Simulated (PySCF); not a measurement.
PySCF job for C6H11N2, SMILES C(=NC(C)(C)C)C=[N] (connectivity only; charge and spin as stated), charge -1, multiplicity 1, PBE/def2-SVPD. Geometry optimised at B3LYP-D3(BJ)/def2-SVPD. The spin state was assumed, not searched. The isomer is the one that the SMILES or the coordinates give; other isomers of the formula were not compared. The values are those of a single conformer.

```python
import numpy as np
from pyscf import gto, scf, dft, lo
from pyscf.data import radii
from pyscf.prop.polarizability import rks as pol

mol = gto.M(
    atom='''
    C     0.74322302   -1.50232638   -1.26298998
    C    -0.06248638   -1.14499349   -0.00000000
    C     0.74322304   -1.50232638    1.26298998
    C    -1.37978117   -1.93698145    0.00000001
    N    -0.43770657    0.27795527    0.00000001
    C     0.47090599    1.17254804   -0.00000001
    C     0.30111821    2.67636201   -0.00000000
    N    -0.75423824    3.33935887    0.00000000
    H     0.95177699   -2.58333296   -1.30724756
    H     1.70087550   -0.96477620   -1.28078650
    H     0.17485921   -1.21632467   -2.15903051
    H     0.95177701   -2.58333296    1.30724755
    H     1.70087551   -0.96477620    1.28078648
    H     0.17485924   -1.21632467    2.15903051
    H    -1.97149432   -1.67080736   -0.88635487
    H    -1.20066029   -3.02432005    0.00000001
    H    -1.97149430   -1.67080735    0.88635489
    H     1.55544688    0.88290274   -0.00000001
    H     1.37957607    3.11700662   -0.00000001
    ''',
    basis='def2-SVPD',
    charge=-1,
    spin=0,
    symmetry=True,
    max_memory=1600,
    verbose=4,
)
mf = dft.RKS(mol, xc='pbe').density_fit(auxbasis='def2-universal-jkfit')
mf.grids.level = 3
mf.conv_tol = 1e-10
mf.max_cycle = 100
mf.kernel()
mf.analyze()

# [left out here: the lines that compute and print the populations, bond orders and multipoles]
```

Output:

```
PySCF version 2.14.0

[INPUT] verbose = 4
[INPUT] num. atoms = 19
[INPUT] num. electrons = 62
[INPUT] charge = -1
[INPUT] spin (= nelec alpha-beta = 2S) = 0
[INPUT] symmetry True subgroup None
[INPUT] Mole.unit = angstrom
[INPUT] Symbol           X                Y                Z      unit          X                Y                Z       unit  Magmom
[INPUT]  1 C      0.743223020000  -1.502326380000  -1.262989980000 AA    1.404487957272  -2.838985407909  -2.386705160270 Bohr   0.0
[INPUT]  2 C     -0.062486380000  -1.144993490000   0.000000000000 AA   -0.118082144715  -2.163724110510   0.000000000000 Bohr   0.0
[INPUT]  3 C      0.743223040000  -1.502326380000   1.262989980000 AA    1.404487995067  -2.838985407909   2.386705160270 Bohr   0.0
[INPUT]  4 C     -1.379781170000  -1.936981450000   0.000000010000 AA   -2.607408523132  -3.660364448863   0.000000018897 Bohr   0.0
[INPUT]  5 N     -0.437706570000   0.277955270000   0.000000010000 AA   -0.827145540223   0.525259335180   0.000000018897 Bohr   0.0
[INPUT]  6 C      0.470905990000   1.172548040000  -0.000000010000 AA    0.889883351517   2.215794663496  -0.000000018897 Bohr   0.0
[INPUT]  7 C      0.301118210000   2.676362010000   0.000000000000 AA    0.569030948019   5.057591209090   0.000000000000 Bohr   0.0
[INPUT]  8 N     -0.754238240000   3.339358870000   0.000000000000 AA   -1.425303706274   6.310473695937   0.000000000000 Bohr   0.0
[INPUT]  9 H      0.951776990000  -2.583332960000  -1.307247560000 AA    1.798597842763  -4.881791782962  -2.470339865406 Bohr   0.0
[INPUT] 10 H      1.700875500000  -0.964776200000  -1.280786500000 AA    3.214188866983  -1.823162789499  -2.420335709040 Bohr   0.0
[INPUT] 11 H      0.174859210000  -1.216324670000  -2.159030510000 AA    0.330436017258  -2.298520504852  -4.079976358480 Bohr   0.0
[INPUT] 12 H      0.951777010000  -2.583332960000   1.307247550000 AA    1.798597880557  -4.881791782962   2.470339846509 Bohr   0.0
[INPUT] 13 H      1.700875510000  -0.964776200000   1.280786480000 AA    3.214188885880  -1.823162789499   2.420335671246 Bohr   0.0
[INPUT] 14 H      0.174859240000  -1.216324670000   2.159030510000 AA    0.330436073950  -2.298520504852   4.079976358480 Bohr   0.0
[INPUT] 15 H     -1.971494320000  -1.670807360000  -0.886354870000 AA   -3.725584320936  -3.157368317308  -1.674967953474 Bohr   0.0
[INPUT] 16 H     -1.200660290000  -3.024320050000   0.000000010000 AA   -2.268919116741  -5.715136607531   0.000000018897 Bohr   0.0
[INPUT] 17 H     -1.971494300000  -1.670807350000   0.886354890000 AA   -3.725584283141  -3.157368298410   1.674967991269 Bohr   0.0
[INPUT] 18 H      1.555446880000   0.882902740000  -0.000000010000 AA    2.939368604509   1.668444373228  -0.000000018897 Bohr   0.0
[INPUT] 19 H      1.379576070000   3.117006620000  -0.000000010000 AA    2.607020940304   5.890288840256  -0.000000018897 Bohr   0.0

nuclear repulsion = 357.947575030549
point group symmetry = Cs
symmetry origin: [2.78812047e-09 6.19582287e-10 1.54895581e-09]
symmetry axis x: [1.00000000e+00 9.49001132e-10 7.19781847e-10]
symmetry axis y: [ 9.49001131e-10 -1.00000000e+00  1.11773739e-09]
symmetry axis z: [-7.19781848e-10  1.11773738e-09  1.00000000e+00]
num. orbitals of irrep A' = 154
num. orbitals of irrep A" = 94
number of shells = 108
number of NR pGTOs = 350
number of NR cGTOs = 248
basis = def2-SVPD
ecp = {}


[settings echo left out]
init E= -344.312043682027
HOMO (A') = -0.227372892831728  LUMO (A") = -0.147701127894226  gap/eV = 2.16798
cycle= 1 E= -343.798668555144  delta_E= 0.513  |g|= 0.853  |ddm|= 13.6
HOMO (A") = 0.146785795785827  LUMO (A') = 0.147288107973463  gap/eV = 0.01367

WARN: A' LUMO 0.147288107973463 < system HOMO 0.146785795785827


WARN: A" HOMO 0.146785795785827 > system LUMO 0.147288107973463

cycle= 2 E= -338.014914741605  delta_E= 5.78  |g|= 2.65  |ddm|=  451
HOMO (A') = -0.0224932202514374  LUMO (A") = 0.027818475632825  gap/eV = 1.36905
cycle= 3 E= -343.584127245739  delta_E= -5.57  |g|= 1.19  |ddm|=  450
HOMO (A') = -0.0332556607561054  LUMO (A") = 0.0381052669934054  gap/eV = 1.94183
cycle= 4 E= -343.940206936495  delta_E= -0.356  |g|= 0.491  |ddm|= 2.57
HOMO (A') = 0.0207086235337135  LUMO (A") = 0.0818128190257532  gap/eV = 1.66273
cycle= 5 E= -343.920127869105  delta_E= 0.0201  |g|= 0.626  |ddm|= 3.12
HOMO (A') = 0.0558088541944  LUMO (A") = 0.0842561260903905  gap/eV = 0.77409
cycle= 6 E= -344.017299084798  delta_E= -0.0972  |g|= 0.174  |ddm|= 2.77
HOMO (A') = 0.063523832927562  LUMO (A") = 0.0848997640590254  gap/eV = 0.58167
cycle= 7 E= -344.022802534894  delta_E= -0.0055  |g|= 0.0899  |ddm|= 1.89
HOMO (A') = 0.0708281959460009  LUMO (A") = 0.0930616055921258  gap/eV = 0.60500
cycle= 8 E= -344.024768476739  delta_E= -0.00197  |g|= 0.0332  |ddm|= 2.16
HOMO (A') = 0.0712633673239735  LUMO (A") = 0.0914985969902862  gap/eV = 0.55063
cycle= 9 E= -344.02499922324  delta_E= -0.000231  |g|= 0.0162  |ddm|= 0.293
[...]
pop of  7 N 4dz^2         0.00008
pop of  7 N 4dxz          0.00013
pop of  7 N 4dx2-y2       0.00237
pop of  8 H 1s            0.91381
pop of  8 H 2s            0.00453
pop of  8 H 2px           0.00027
pop of  8 H 2py           0.00071
pop of  8 H 2pz           0.00029
pop of  8 H 3px           0.00039
pop of  8 H 3py           0.00048
pop of  8 H 3pz           0.00040
pop of  9 H 1s            0.89552
pop of  9 H 2s            0.00509
pop of  9 H 2px           0.00097
pop of  9 H 2py           0.00065
pop of  9 H 2pz           0.00021
pop of  9 H 3px           0.00120
pop of  9 H 3py           0.00072
pop of  9 H 3pz           0.00043
pop of  10 H 1s           0.89397
pop of  10 H 2s           0.00548
pop of  10 H 2px          0.00037
pop of  10 H 2py          0.00061
pop of  10 H 2pz          0.00067
pop of  10 H 3px          0.00061
pop of  10 H 3py          0.00088
pop of  10 H 3pz          0.00047
pop of  11 H 1s           0.91381
pop of  11 H 2s           0.00453
pop of  11 H 2px          0.00027
pop of  11 H 2py          0.00071
pop of  11 H 2pz          0.00029
pop of  11 H 3px          0.00039
pop of  11 H 3py          0.00048
pop of  11 H 3pz          0.00040
pop of  12 H 1s           0.89552
pop of  12 H 2s           0.00509
pop of  12 H 2px          0.00097
pop of  12 H 2py          0.00065
pop of  12 H 2pz          0.00021
pop of  12 H 3px          0.00120
pop of  12 H 3py          0.00072
pop of  12 H 3pz          0.00043
pop of  13 H 1s           0.89397
pop of  13 H 2s           0.00548
pop of  13 H 2px          0.00037
pop of  13 H 2py          0.00061
pop of  13 H 2pz          0.00067
pop of  13 H 3px          0.00061
pop of  13 H 3py          0.00088
pop of  13 H 3pz          0.00047
pop of  14 H 1s           0.89318
pop of  14 H 2s           0.00598
pop of  14 H 2px          0.00044
pop of  14 H 2py          0.00103
pop of  14 H 2pz          0.00043
pop of  14 H 3px          0.00040
pop of  14 H 3py          0.00159
pop of  14 H 3pz          0.00043
pop of  15 H 1s           0.92083
pop of  15 H 2s           0.00417
pop of  15 H 2px          0.00021
pop of  15 H 2py          0.00075
pop of  15 H 2pz          0.00015
pop of  15 H 3px          0.00038
pop of  15 H 3py          0.00034
pop of  15 H 3pz          0.00032
pop of  16 H 1s           0.89318
pop of  16 H 2s           0.00598
pop of  16 H 2px          0.00044
pop of  16 H 2py          0.00103
pop of  16 H 2pz          0.00043
pop of  16 H 3px          0.00040
pop of  16 H 3py          0.00159
pop of  16 H 3pz          0.00043
pop of  17 H 1s           0.97819
pop of  17 H 2s           0.00829
pop of  17 H 2px          0.00246
pop of  17 H 2py          0.00071
pop of  17 H 2pz          0.00046
pop of  17 H 3px          0.00431
pop of  17 H 3py          0.00116
pop of  17 H 3pz          0.00025
pop of  18 H 1s           1.05894
pop of  18 H 2s           0.00646
pop of  18 H 2px          0.00493
pop of  18 H 2py          0.00150
pop of  18 H 2pz          0.00126
pop of  18 H 3px          0.01235
pop of  18 H 3py          0.00124
pop of  18 H 3pz          0.00078
 [note: PySCF takes these on meta-Lowdin orbitals]
 ** Mulliken atomic charges  **
charge of    0C =     -0.31993
charge of    1C =      0.15120
charge of    2C =     -0.31993
charge of    3C =     -0.31267
charge of    4N =     -0.28656
charge of    5C =     -0.00379
charge of    6C =     -0.08604
charge of    7N =     -0.54742
charge of    8H =      0.07911
charge of    9H =      0.09522
charge of   10H =      0.09694
charge of   11H =      0.07911
charge of   12H =      0.09522
charge of   13H =      0.09694
charge of   14H =      0.09652
charge of   15H =      0.07285
charge of   16H =      0.09652
charge of   17H =      0.00417
charge of   18H =     -0.08747

WARN: System has nonzero charge -1; the dipole moment is origin-dependent.
Location of origin: [0. 0. 0.]

Dipole moment(X, Y, Z, Debye):  2.53093, -11.45840, -0.00000
Mulliken charges [ 1.0613 -4.0943  1.0613  1.1698 -0.3142 -0.1045 -0.2226 -0.4736  0.1192
  0.0313  0.0609  0.1192  0.0313  0.0609  0.0489  0.1776  0.0489 -0.107
  0.3255] spin [0. 0. 0. 0. 0. 0. 0. 0. 0. 0. 0. 0. 0. 0. 0. 0. 0. 0. 0.]
lowdin charges [ 0.1427 -0.4621  0.1427  0.1227 -0.0173 -0.074  -0.3911 -0.1265 -0.0189
 -0.032  -0.0121 -0.0189 -0.032  -0.0121 -0.017  -0.02   -0.017  -0.0482
 -0.1088] spin [0. 0. 0. 0. 0. 0. 0. 0. 0. 0. 0. 0. 0. 0. 0. 0. 0. 0. 0.]
meta_lowdin charges [-0.3199  0.1512 -0.3199 -0.3127 -0.2866 -0.0038 -0.086  -0.5474  0.0791
  0.0952  0.0969  0.0791  0.0952  0.0969  0.0965  0.0729  0.0965  0.0042
 -0.0875] spin [0. 0. 0. 0. 0. 0. 0. 0. 0. 0. 0. 0. 0. 0. 0. 0. 0. 0. 0.]
IAO charges [-0.4216  0.1504 -0.4216 -0.4117 -0.309  -0.0164 -0.0627 -0.6157  0.1141
  0.1319  0.1345  0.1141  0.1319  0.1345  0.1356  0.1059  0.1356  0.0314
 -0.0611] spin [0. 0. 0. 0. 0. 0. 0. 0. 0. 0. 0. 0. 0. 0. 0. 0. 0. 0. 0.]
bond order C1-C2: Mayer 1.538, Wiberg (Lowdin) 1.071
bond order C1-C3: Mayer -0.070, Wiberg (Lowdin) 0.178
bond order C2-C3: Mayer 1.538, Wiberg (Lowdin) 1.071
bond order C1-C4: Mayer -0.022, Wiberg (Lowdin) 0.190
bond order C2-C4: Mayer 1.438, Wiberg (Lowdin) 1.087
bond order C3-C4: Mayer -0.022, Wiberg (Lowdin) 0.190
bond order C1-N5: Mayer -0.041, Wiberg (Lowdin) 0.181
bond order C2-N5: Mayer 0.389, Wiberg (Lowdin) 1.284
bond order C3-N5: Mayer -0.041, Wiberg (Lowdin) 0.181
bond order C4-N5: Mayer 0.069, Wiberg (Lowdin) 0.238
bond order C2-C6: Mayer 0.104, Wiberg (Lowdin) 0.292
bond order N5-C6: Mayer 1.372, Wiberg (Lowdin) 2.093
bond order N5-C7: Mayer 0.044, Wiberg (Lowdin) 0.296
bond order C6-C7: Mayer 1.478, Wiberg (Lowdin) 1.233
bond order N5-N8: Mayer 0.168, Wiberg (Lowdin) 0.109
bond order C6-N8: Mayer 0.243, Wiberg (Lowdin) 0.407
bond order C7-N8: Mayer 1.587, Wiberg (Lowdin) 2.849
bond order C1-H9: Mayer 0.764, Wiberg (Lowdin) 0.887
bond order C2-H9: Mayer 0.199, Wiberg (Lowdin) 0.153
bond order C1-H10: Mayer 0.695, Wiberg (Lowdin) 0.874
bond order C2-H10: Mayer 0.235, Wiberg (Lowdin) 0.155
bond order H9-H10: Mayer 0.035, Wiberg (Lowdin) 0.146
bond order C1-H11: Mayer 0.644, Wiberg (Lowdin) 0.882
bond order C2-H11: Mayer 0.351, Wiberg (Lowdin) 0.158
bond order H9-H11: Mayer -0.018, Wiberg (Lowdin) 0.144
bond order H10-H11: Mayer -0.000, Wiberg (Lowdin) 0.145
bond order C2-H12: Mayer 0.199, Wiberg (Lowdin) 0.153
bond order C3-H12: Mayer 0.764, Wiberg (Lowdin) 0.887
bond order C2-H13: Mayer 0.235, Wiberg (Lowdin) 0.155
bond order C3-H13: Mayer 0.695, Wiberg (Lowdin) 0.874
bond order H12-H13: Mayer 0.035, Wiberg (Lowdin) 0.146
bond order C2-H14: Mayer 0.351, Wiberg (Lowdin) 0.158
bond order C3-H14: Mayer 0.644, Wiberg (Lowdin) 0.882
bond order H12-H14: Mayer -0.018, Wiberg (Lowdin) 0.144
bond order H13-H14: Mayer -0.000, Wiberg (Lowdin) 0.145
bond order C2-H15: Mayer 0.360, Wiberg (Lowdin) 0.162
bond order C4-H15: Mayer 0.618, Wiberg (Lowdin) 0.883
bond order C2-H16: Mayer 0.359, Wiberg (Lowdin) 0.156
bond order C4-H16: Mayer 0.590, Wiberg (Lowdin) 0.891
bond order H15-H16: Mayer 0.013, Wiberg (Lowdin) 0.144
bond order C2-H17: Mayer 0.360, Wiberg (Lowdin) 0.162
bond order C4-H17: Mayer 0.618, Wiberg (Lowdin) 0.883
bond order H15-H17: Mayer -0.000, Wiberg (Lowdin) 0.147
bond order H16-H17: Mayer 0.013, Wiberg (Lowdin) 0.144
bond order N5-H18: Mayer 0.298, Wiberg (Lowdin) 0.214
bond order C6-H18: Mayer 0.762, Wiberg (Lowdin) 0.810
bond order C7-H18: Mayer 0.004, Wiberg (Lowdin) 0.186
bond order C6-H19: Mayer 0.404, Wiberg (Lowdin) 0.233
bond order C7-H19: Mayer 0.729, Wiberg (Lowdin) 0.906
bond order N8-H19: Mayer 0.060, Wiberg (Lowdin) 0.318
dipole / D [  2.5309 -11.4584  -0.    ] traceless quadrupole (Buckingham) / D A [[ 14.1574  10.1431   0.    ]
 [ 10.1431 -40.2514  -0.    ]
 [  0.      -0.      26.094 ]]
ESP charges [-0.7527  1.4033 -0.7527 -0.781  -0.7609  0.1257  0.6408 -0.9117  0.1038
  0.1512  0.1554  0.1038  0.1512  0.1554  0.147   0.1175  0.147  -0.1287
 -0.3145]
Isotropic polarizability 132.042039303
Polarizability anisotropy 72.2025553593
```

Self-consistency was reached.
